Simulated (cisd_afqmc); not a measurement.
Input (AFQMC/UCISD/cc-pV(D+d)Z; cisd_afqmc is a phaseless AFQMC code with CISD trial states that reads the integrals written by the unnamed code): A basis named .json is the Basis Set Exchange file of that set.

Input for the unnamed code:
```python
import cisd_afqmc

open("ham.yaml", "w").write("""\
crystal:
  periodic: [false, false, false]
  atoms:
    - {symbol: Si, position_ang: [-1.06488950, -0.03008857, 0.17411928]}
    - {symbol: Si, position_ang: [1.06488950, 0.03008857, -0.17411928]}
    - {symbol: H, position_ang: [-1.88454236, 1.15411193, -0.15952218]}
    - {symbol: H, position_ang: [-1.79365722, -1.30036191, -0.02782494]}
    - {symbol: H, position_ang: [1.88454236, -1.15411193, 0.15952218]}
    - {symbol: H, position_ang: [1.79365722, 1.30036191, 0.02782494]}
basis:
  gaussian:
    orbitals: cc-pV_D+d_Z.json
correlation: {method: ccsd, electrons: outside_noble_gas, hamiltonian_folder: ham}
magnetization: {spin_polarized: true, initial_magnetization: 0}
scf: {lower_state_search: full}
""")
rep = cisd_afqmc.dft("ham.yaml")
e_ccsd = rep["correlation"]["coupled_cluster"]["energy"]["hartree"]
out = cisd_afqmc.run("ham", e_ccsd, trial="CISD", walkers=100, populations=8, threads=8, dt=0.005, steps=40, early=24, settle=10, least=32,
    cut=5e-5, rank_cut=2e-4, target=0.0004, seconds=1500, seed=1, memory=17280, gpu=False)
```

Output:

```
orbitals 56, occupied [6, 6], factors 340 of 684, rank of the doubles 220 of 600
E(HF) = -580.128717
E(CCSD) on the cut factors = -580.365577, shift to the whole factors -0.000018
Energy of the trial state on the determinant = -580.365478
  tau behind 7.2 of longer steps, mean of the populations' last blocks
   2.0  -580.37464
   4.0  -580.37506
   6.0  -580.37595
   8.0  -580.37674
  10.0  -580.37811
  12.0  -580.37673
  14.0  -580.37560
blocks 526 (0 outliers left out), error by blocks joined: 1: 0.00015, 2: 0.00020, 4: 0.00026, 8: 0.00033, 16: 0.00039
E(AFQMC/CISD) = -580.37635 +/- 0.00039
```

The determinant is spin-contaminated: <S^2> is 0.53, 0.53 over the pure value. In a CCSD(T) run of this state the restricted determinant is unstable towards broken spin symmetry.

The run carries these doubts: spin mixed.
